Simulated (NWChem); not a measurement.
Molecule: C3H4ClF; SMILES FC1(Cl)CC1

Computed with NWChem. Each level has its own optimisation; frequencies are unscaled. Brackets give each atom's bonded neighbours.

```tsv
level	r C–F (Å)	r C–Cl (Å)	r C–C [C(CCClF)–C(CCHH)] (Å)	r C–C [C(CCHH)–C(CCHH)] (Å)	highest harmonic frequency (cm⁻¹)	lowest (cm⁻¹)	zero-point energy (kcal/mol)	dipole (D)
Hartree-Fock/STO-3G	1.362	1.812	1.509	1.515	3815	321	47.6	2.51
B3LYP/3-21G	1.371	1.881	1.488	1.561	3286	280	40.3	2.81
PBE0/def2-SVP	1.345	1.756	1.481	1.521	3273	305	40.4	2.03
```
